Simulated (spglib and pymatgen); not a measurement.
```cif
data_Ag8K16Se32V8
_chemical_formula_sum 'K16 V8 Ag8 Se32'
_space_group_name_H-M_alt 'Fddd :1'
_space_group_IT_number 70
_space_group_name_Hall 'F 2 2 -1d'
_cell_length_a 6.02783
_cell_length_b 13.64326
_cell_length_c 23.56528
_cell_angle_alpha 90.000
_cell_angle_beta 90.000
_cell_angle_gamma 90.000
loop_
_atom_site_label
_atom_site_type_symbol
_atom_site_symmetry_multiplicity
_atom_site_Wyckoff_symbol
_atom_site_fract_x
_atom_site_fract_y
_atom_site_fract_z
_atom_site_occupancy
K1 K 16 g 0.00000 0.00000 0.31798 1
V1 V 8 b 0.50000 0.50000 0.50000 1
Ag1 Ag 8 a 0.00000 0.00000 0.00000 1
Se1 Se 32 h 0.29268 0.10231 0.05837 1
```

Question: Which lines does a powder of this crystal give with neutron radiation (λ = 1.5401 Å)?

Answer: Simulated powder pattern, neutron, λ = 1.5401 Å (kinematic, ideal powder, no thermal factors, coherent scattering alone; the 30 strongest lines at most, above 1 %, up to 2θ = 90°):

```
2θ (°)  d (Å)  I/Imax (%)       hkl
------  -----  ----------  --------
24.82   3.583          28     (115)
27.03   3.295         100     (133)
30.31   2.946          26     (008)
30.58   2.920          19     (202)
31.06   2.876          38     (135)
36.35   2.468          15     (137)
37.57   2.391          26     (206)
37.92   2.370          12     (153)
40.41   2.229          18     (048)
40.63   2.218          18     (242)
45.75   1.981          15     (311)
46.07   1.968          15     (066)
49.01   1.856          22  (2 0 10)
49.34   1.845          13  (1 3 11)
50.20   1.815          23     (260)
50.97   1.790          15     (333)
53.00   1.726          15     (175)
56.15   1.636          15  (0 6 10)
56.69   1.622          26  (1 3 13)
59.78   1.545          14     (268)
63.05   1.473          12  (0 0 16)
65.28   1.428          19     (424)
68.04   1.376          14     (359)
73.26   1.291          11  (3 3 13)
81.68   1.178          13  (4 2 12)
82.01   1.174          12  (1 3 19)
84.51   1.145          12  (2 10 8)
84.64   1.144          18  (2 6 16)
85.67   1.133          13  (2 4 18)
89.73   1.092          11     (519)
```

Structure: Materials Project mp-14634, relaxed with DFT. Analysis: spglib and pymatgen, 0.01 Å.
